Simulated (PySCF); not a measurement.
Gas-phase reaction: 2 Cl2 + C4H8 (cyclic) = 4 CH2Cl

Energies from PySCF (xtb for GFN2), thermal terms from the rigid-rotor harmonic-oscillator model, ideal gas at 1 bar. † marks an energy on the PBE0/def2-TZVP geometry and frequencies; other levels use their own. MP2 freezes the core. Open shells (unrestricted): CH2Cl (multiplicity 2); the rest are closed-shell singlets. GFN2 has no spin-polarisation term. CH2Cl: computed as isolated molecules; such fragments, hydroxides, amides, oligomers or adducts are transient or little studied in the gas. MP2 isn't extrapolated to the basis-set limit; its ΔH°(298 K) is 432.3 kJ in def2-SVP and 444.2 kJ in def2-TZVPP. The harmonic model lacks anharmonicity and excited electronic states, which grow with temperature; levels with a mode under 35 cm⁻¹ are left out.

```csv
level,"ΔE electronic, kJ","ΔH°(298 K), kJ","ΔS°(298 K), J/K","ΔG°(2500 K), kJ"
GFN2-xTB,798,749,289,-12
HF/def2-TZVP†,224,180,277,-541
MP2/def2-TZVPP†,488,444,277,-277
PBE0/def2-SVP†,446,402,277,-318
PBE0/def2-TZVP,438,394,277,-327
```
ΔH° is lowest at HF/def2-TZVP† and highest at GFN2-xTB. No reference value is set beside these.
